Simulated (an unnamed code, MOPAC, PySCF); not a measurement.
Quantity: vertical ionisation energy (energy after one electron is removed minus that of the parent at the parent's geometry), in eV, for 25 gas-phase cases. Each level is set beside frozen-core CCSD(T)/cc-pVTZ (unnamed code) at the same geometry; that level has limits of its own, so these are differences and not errors against nature. The cases were drawn at random from main-group species without core potentials whose T1 diagnostic is under 0.02 (0.04 for open shells) and whose DFT solution showed no instability where it was tested. HF, MP2 and DFT values come from PySCF or the unnamed code, semi-empirical ones (differences of heats of formation) from MOPAC.

```
case                                                                reference level  PBE-D3(BJ)/def2-TZVP
------------------------------------------------------------------  ---------------  --------------------
`C=[SiH]O[SiH3]` (C–Si–O–Si torsion 1°)                                        8.33                  8.32
`C[SiH2][SiH2]C` (C–Si–Si–C torsion 180°)                                      9.82                  9.40
`CC=C=[SiH2]`                                                                  8.20                  8.07
`C/[SiH]=[SiH]\O` (Si–Si–O–H torsion 132°)                                     7.60                  7.45
`[SiH2]=C1CC1`                                                                 8.24                  8.12
`CNBN` (C–N–B–N torsion 180°)                                                  8.73                  8.37
`S`                                                                           10.30                 10.35
`B`                                                                           13.24                 12.86
`COC`                                                                         10.08                  9.71
`O=BC=O`                                                                      11.23                 11.04
`OC1[SiH2][SiH2]1` (H–O–C–Si torsion 63°)                                      8.70                  8.33
`[SiH3][Si@@H]1CO1`                                                            9.70                  9.43
`B1B2CB12`                                                                     9.08                  8.95
`C[SiH](C)[SiH3]`                                                              9.86                  9.45
`CO[SiH]=[SiH2]` (C–O–Si–Si torsion 142°)                                      7.86                  7.77
`F[SiH]1[SiH]=[SiH]1`                                                          8.52                  8.44
`F[Si]1=[SiH][SiH2]1`                                                          8.15                  8.02
`OC[SiH]=[SiH2]` (H–O–C–Si torsion -173°, O–C–Si–Si torsion -106°)             7.91                  7.78
`C=C=[OH+]`                                                                   18.26                 18.10
`CC(N)=O`                                                                      9.78                  9.66
`BC1=BB1`                                                                     10.37                  9.96
`[H]/N=C\CO` (N–C–C–O torsion -4°, C–C–O–H torsion -74°)                      10.17                  9.63
`N/[SiH]=N/[SiH3]`                                                             9.09                  8.76
`[SiH2]=CO[SiH3]` (Si–C–O–Si torsion 0°)                                       8.03                  7.91
`O`                                                                           12.48                 12.69
```

```tsv
level	cases	mean signed difference	mean absolute difference	largest
B3LYP-D3(BJ)/def2-TZVP	6	-0.012	0.123	+0.230
PBE-D3(BJ)/def2-TZVP	25	-0.207	0.227	-0.54
TPSSh-D3(BJ)/def2-TZVP	9	-0.200	0.200	-0.264
frozen-core MP2/cc-pVTZ	25	+0.110	0.138	+0.44
B3LYP/6-31G*	24	-0.220	0.227	-0.44
PBE/6-31G*	23	-0.335	0.337	-0.78
SVWN5/6-31G*	21	-0.154	0.209	-0.66
minus the HOMO energy of AM1	25	+0.119	0.54	-1.90
minus the HOMO energy of B3LYP-D3(BJ)/def2-TZVP	6	-2.97	2.97	-3.86
minus the HOMO energy of B3LYP/6-31G*	25	-2.80	2.80	-4.57
minus the HOMO energy of HF/3-21G	25	+0.237	0.46	+1.42
minus the HOMO energy of HF/6-31G*	25	+0.245	0.57	+1.59
minus the HOMO energy of HF/STO-3G	25	-2.49	2.49	-4.96
minus the HOMO energy of PBE-D3(BJ)/def2-TZVP	25	-3.53	3.53	-5.50
minus the HOMO energy of PM3	25	-0.129	0.44	+1.52
minus the HOMO energy of PM6	25	-0.62	0.74	-1.56
minus the HOMO energy of PM7	25	+0.156	0.64	-1.26
minus the HOMO energy of SVWN5/6-31G*	25	-3.70	3.70	-6.22
minus the HOMO energy of TPSSh-D3(BJ)/def2-TZVP	9	-2.60	2.60	-2.83
HF/6-31G*	23	-1.20	1.20	-1.64
HF/cc-pVTZ	25	-1.22	1.22	-1.58
```

PBE-D3(BJ)/def2-TZVP lies farthest off for `[H]/N=C\CO` (N–C–C–O torsion -4°, C–C–O–H torsion -74°) (-0.54 eV); `C[SiH2][SiH2]C` (C–Si–Si–C torsion 180°) (-0.417 eV); `BC1=BB1` (-0.413 eV). It lies closest for `C=[SiH]O[SiH3]` (C–Si–O–Si torsion 1°) (-0.011 eV); `S` (+0.043 eV); `F[SiH]1[SiH]=[SiH]1` (-0.076 eV).
